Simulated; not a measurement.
Relaxation of cell and atoms of NbN (I4_1md, 4 atoms in the cell) at several settings

```
NbN
1.0
   -1.37241     1.37241     4.64629
    1.37241    -1.37241     4.64629
    1.37241     1.37241    -4.64629
Nb N
2 2
Direct
  0.75000   0.75000   0.00000
  0.50000   0.00000   0.50000
  0.16600   0.16600   0.00000
  0.91600   0.41600   0.50000
```

Base: the program with LDA (PW92), default PAW files made with PBE. Its settings: kpoints.mp_grid.grid = 11 11 11; hamiltonian.xc = lda; hamiltonian.pseudopotentials = {kind: paw} (the program's default PAW files); scf.occupations.method = cold; scf.occupations.width = 0.136 eV. Starting volume 8.75 Å³ per atom.

Each line gives the change from the base single point and the result:

- hamiltonian.xc: lda → revpbe; relax: default → cell and atoms; width narrowed by the program to 0.0675 eV [DFT, revPBE, plane waves, default PAW files made with PBE]: pressure 0.01 GPa; final cell a = 5.581 Å, b = 5.581 Å, c = 5.581 Å, α = 149.65°, β = 149.65°, γ = 43.45°; final volume per atom 11.06 Å³; relaxation steps 10.
- relax: default → cell and atoms; relax.cell.p_target: default → 5 GPa; width narrowed by the program to 0.0458 eV: pressure 5.01 GPa; final cell a = b = c = 5.4562 Å, α = β = 149.64°, γ = 43.47°; final volume per atom 10.35 Å³; relaxation steps 9; free energy against the base single point -461.2 meV/atom.
- relax: default → cell and atoms; width narrowed by the program to 0.0487 eV: pressure 0.01 GPa; final cell a = 5.483 Å, b = 5.483 Å, c = 5.483 Å, α = 149.66°, β = 149.66°, γ = 43.44°; final volume per atom 10.49 Å³; relaxation steps 9; free energy against the base single point -463.4 meV/atom.

The starting cell was generated: these elements placed on a structure prototype, without a prior relaxation; it need not be a known phase or ordering of this composition. Spin polarisation is off. The program's pressure includes its estimate of the finite-basis (Pulay) stress.

Keys are those of the program.
